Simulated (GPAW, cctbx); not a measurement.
## Mn3Sb: deformation density and structure factors from DFT

Question: by how much does bonding change the X-ray structure factors of Mn3Sb, how firmly does DFT give the change, and what does a routine refinement make of it?

The structure was built from the Cu3Au structure type, with a starting volume within about 10 % of a database entry's, and then relaxed; it need not be the stable form. All numbers below are calculated.

## Step 1: Relax the structure

The density hangs on the geometry, so cell and atoms are relaxed first, with the symmetry held. The cutoff is set higher than for the density because stress converges slowly with plane waves.

Settings: GPAW 26.7.0, PBE, 570 eV, 5×5×5 k-points, Fermi–Dirac width 0.1 eV, spin-polarised, BFGS to 0.03 eV/Å.

```text
cell
1.0
     3.959580540    0.000000000    0.000000000
     0.000000000    3.959580540    0.000000000
     0.000000000    0.000000000    3.959580540
Sb Mn
1 3
Direct
0.000000000 0.000000000 0.000000000
0.000000000 0.500000000 0.500000000
0.500000000 0.000000000 0.500000000
0.500000000 0.500000000 0.000000000
```

```console
$ OMP_NUM_THREADS=1 mpirun -n 4 gpaw python run.py > gpaw.log
```

```text
BFGS:    0      -32.885948        1.298507
BFGS:    1      -32.955131        1.193272
BFGS:    2      -33.202990        0.203123
BFGS:    3      -33.208854        0.044476
BFGS:    4      -33.208641        0.000206
cell  3.8132 3.8132 3.8132  90.00 90.00 90.00
volume 55.447 A^3, largest force 0.000 eV/A, largest stress 0.00 GPa
```

After 4 steps the volume has changed by -10.7 % and the energy by -0.323 eV; the largest stress left is 0.00 GPa. It took 92 s on 4 cores of Arm Neoverse N1 (shared host), peak memory 0.87 GiB.

Relaxed structure: Pm-3m (no. 221), a = 3.8132 Å, b = 3.8132 Å, c = 3.8132 Å, α = 90.00°, β = 90.00°, γ = 90.00°.

```csv
atom,mult.,x,y,z
Sb1,1,0,0,0
Mn1,3,0,1/2,1/2
```

## Step 2: Density and charge transfer

X-rays see the whole electron density, so the PAW density is rebuilt with its core regions. Subtracting spherical free atoms from the same code cancels the cores and leaves the deformation density Δρ, the part due to bonding.

Settings: PBE, 450 eV, 6×6×6 k-points, Fermi–Dirac width 0.1 eV, spin-polarised; primitive cell of 4 atoms.

```console
$ OMP_NUM_THREADS=1 mpirun -n 4 gpaw python run.py > gpaw.log
```

```text
|iter:   1|       0s |  -32.287708 | +0.46 |       | +12.0212|
|iter:   2|       1s |  -32.269529 | -1.50 | -1.06 | +11.8650|
|iter:   3|       3s |  -32.490369 | -1.76 | -1.11 | +10.3082|
...
|iter:  10|      15s |  -33.131409c| -5.87 | -3.41 |  +6.0776|
|iter:  11|      17s |  -33.131404c| -6.60 | -3.92 |  +6.0756|
|iter:  12|      18s |  -33.131397c| -7.84c| -4.46c|  +6.0761|
```

```text
grid (40, 40, 40)  electrons 126.000  moved by bonding 0.580 e
deformation density beyond 0.5 A of the nuclei: max 0.128, min -0.074 e/A^3
atom        x       y       z   Voronoi charge  moment
Sb1    0.0000  0.0000  0.0000      0.276      -0.09
Mn2    0.0000  0.5000  0.5000     -0.092       1.98
Mn3    0.5000  0.0000  0.5000     -0.092       1.98
Mn4    0.5000  0.5000  0.0000     -0.092       1.98
mean inner potential of superposed free atoms 28.005 V
total magnetic moment 6.076 muB
```

Deformation density in a plane through the shortest contact of the Sb atom at the origin, in 0.01 e/Å³ (clipped at ±99); x from -1.6 to 4.3 Å, y from 2.4 down to -2.4 Å:

```text
 -2   0  -3  13   .  16  -2   0  -1  -7  -3   .  -4  -6  -1  -1
 -2  -1  -1  -1  -4  -1  -1  -1  -1  -5  -7  -6  -7  -4  -1  -1
 -1  -1  -1   0  -1   0  -1  -1  -1  -2  -2  -2  -2  -2  -1  -1
 -1  -1  -1  -1  -1  -1  -1  -1  -1  -1   0   0   0  -1  -1  -1
 -1  -1  -4  -6  -6  -6  -4  -1  -1  -1  -2  -4  -2  -1  -1  -2
  0  -1  -6  -6   .  -5  -7  -1   0  -2  14   .  12  -2   0  -2
 -1   0  -6   .   .   .  -6  -1   0  -4   .   .   .  -5   0  -2
  0  -1  -6  -6   .  -5  -7  -1   0  -2  14   .  12  -2   0  -2
 -1  -1  -4  -6  -6  -6  -4  -1  -1  -1  -2  -4  -2  -1  -1  -2
 -1  -1  -1  -1  -1  -1  -1  -1  -1  -1   0   0   0  -1  -1  -1
 -1  -1  -1   0  -1   0  -1  -1  -1  -2  -2  -2  -2  -2  -1  -1
 -2  -1  -1  -1  -4  -1  -1  -1  -1  -5  -7  -6  -7  -4  -1  -1
 -2   0  -3  13   .  16  -2   0  -1  -7  -3   .  -4  -6  -1  -1
```

Atoms in or within 0.15 Å of the plane: Sb (0.0, 0.0), Mn (2.7, 0.0) Å. Dots mark points within about 0.45 Å of a nucleus; large values next to them are atomic features.

Mn gains most (-0.09 e) and Sb loses most (+0.28 e), which isn't the order of electronegativity: valence and coordination count too, and Voronoi cells cut space at the midplane whatever the atoms' sizes. Such charges fall far short of formal ones, since overlapping free atoms already put density on their neighbours. Along the shortest contact from the Sb atom at the map's origin, Sb–Mn at 2.70 Å, Δρ is 0.00 e/Å³ at the midpoint: little piles up between the atoms. At the midpoints of other shortest contacts it is +0.03 (Mn–Mn, 2.70 Å) e/Å³. Point values carry grid noise of about 0.01 e/Å³. The cell's moment is 6.08 μB; the largest inside an atomic sphere is 1.98 μB. The run needed 12 iterations, 32 s.

## Step 3: From the density to structure factors

The Fourier components of Δρ, added to those of the free atoms, give the static X-ray structure factors; the Mott–Bethe relation turns them into the Fourier components V of the potential that fast electrons feel.

```text
static structure factors of the conventional cell: F in electrons, V (Mott-Bethe) in volts
   h  k  l      d  |F| table  |F| free   |F| DFT   change   |V| free  |V| DFT  change %
   0  1  0  3.8132    23.821    23.832    23.545   -0.286     2.606    2.951     13.2
   0  1  1  2.6963    22.323    22.405    22.314   -0.090     2.161    2.215      2.5
   1  1  1  2.2016    93.713    93.430    93.333   -0.097    13.050   13.089      0.3
   0  2  0  1.9066    88.357    88.083    87.820   -0.263    11.394   11.473      0.7
   0  2  1  1.7053    19.801    19.862    19.895    0.034     1.476    1.468     -0.5
   1  2  1  1.5567    19.236    19.272    19.305    0.032     1.348    1.341     -0.5
   0  2  2  1.3482    73.396    73.304    73.363    0.059     7.918    7.909     -0.1
   1  2  2  1.2711    17.843    17.840    17.837   -0.002     1.090    1.090      0.0
   0  3  0  1.2711    17.843    17.840    17.821   -0.019     1.090    1.092      0.2
   0  3  1  1.2058    17.445    17.439    17.457    0.019     1.029    1.027     -0.2
   1  3  1  1.1497    65.873    65.871    65.891    0.020     6.571    6.568     -0.0
   2  2  2  1.1008    63.805    63.829    63.854    0.025     6.228    6.225     -0.0
   0  3  2  1.0576    16.395    16.391    16.447    0.055     0.888    0.883     -0.6
   1  3  2  1.0191    16.088    16.085    16.139    0.054     0.851    0.847     -0.5
```

The largest X-ray change is -0.29 e on 010, 1.2 % of |F|. For electrons V goes as (Z − F)/g², so a change of F counts against Z − F, which is small at low angle and wherever the atoms' terms cancel: |V| of 010 moves by +13.2 % (2.61 to 2.95 V) against -1.2 % in |F|. The last three rows change by 0.06 e or less, against 0.29 e at the top: the effect is concentrated at low angle. The tabulated Hartree–Fock atoms differ from the free DFT atoms by up to 0.28 e, so the choice of reference atom matters too.

## Step 4: The functional ladder

The same geometry is run with other functionals, to see whether the bonding signal is larger than the spread between approximations. Free atoms are LDA for LDA and PBE otherwise; meta-GGAs and hybrids keep PBE cores. Any other changed setting is in the row's label.

| run | ΔF 010 (e) | ΔF 020 (e) | ΔF 111 (e) | q(Mn) (e) | moved (e) | time |
| --- | --- | --- | --- | --- | --- | --- |
| PBE | -0.286 | -0.263 | -0.097 | -0.092 | 0.580 | 32 s |
| LDA | -0.285 | -0.255 | -0.077 | -0.091 | 0.551 | 29 s |
| SCAN | -0.276 | -0.308 | -0.125 | -0.084 | 0.630 | 98 s |

At the base's settings ΔF(010) spans -0.286 to -0.276 e, a spread of 3 % of the PBE value; over the three listed reflections the spread is at most 49 %, so the sign holds and the size hangs on the functional. Times are from shared hosts.

## Step 5: What a spherical-atom refinement makes of it

Routine crystallography fits spherical atoms. To see the bias, intensities are simulated from tabulated atoms plus the DFT change ΔF, so that bonding alone can misfit (2516 reflections of the full sphere, merged to the counts below, to 0.45 Å, 1.5 % proportional noise plus counting noise, assumed isotropic U as listed, Δρ smeared by the mean U) and refined with cctbx over different ranges.

| range | data | R1 | GooF | U Sb1 (true 0.0075) | U Mn1 (true 0.0097) | largest shift (Å) | Δρ max, min (e/Å³) |
| --- | --- | --- | --- | --- | --- | --- | --- |
| all data | 91 | 0.0026 | 1.08 | 0.0075 | 0.0097 | 0.0000 | 0.21, -0.24 |
| low resolution, d > 0.84 | 21 | 0.0026 | 1.41 | 0.0074 | 0.0098 | 0.0000 | 0.10, -0.11 |
| high order, d < 0.75 | 65 | 0.0026 | 0.93 | 0.0075 | 0.0096 | 0.0000 | 0.13, -0.15 |
| occupancies free, d > 0.7 | 32 | 0.0022 | 1.25 | 0.0075 | 0.0099 | 0.0000 | 0.09, -0.15 |

With all data GooF is 1.08, diluted by the many high-angle data; the misfit shows at low resolution; the top residual peak lies 0.53 Å from Mn and 2.35 Å from Mn. No U is off by more than 3 s.u. at low resolution. Symmetry fixes every coordinate, so the shifts are zero by construction. With Sb1 held at 1 and the scale free, the other occupancies refine to Mn1 1.002(0.002), within three s.u. of full.

## Step 6: Answer

Bonding moves 0.58 e in the primitive cell of Mn3Sb and changes the structure factors of the conventional cell in the table above by at most 0.29 e (010, 1.2 %). The shortest bond, Sb–Mn, has Δρ = 0.00 e/Å³ at its midpoint. At the base's settings ΔF(010) spans -0.286 to -0.276 e, a spread of 3 % of the PBE value; over the three listed reflections the spread is at most 49 %, so the sign holds and the size hangs on the functional. With all data GooF is 1.08, diluted by the many high-angle data. Limits: static density, frozen cores, no spin–orbit coupling; a ferromagnetic start is the only order tried, and the real ground state may be antiferromagnetic or insulating.

[Outputs are excerpts: Python notices, other lines and further rows are left out; steps that failed or that the build refused (PBEsol, TPSS) are not shown.]

[Logs are printed without paths, hosts, clocks, repeated set-up lines and the standing remarks that a program may print on its own settings, such as how far it seeks lower states.]
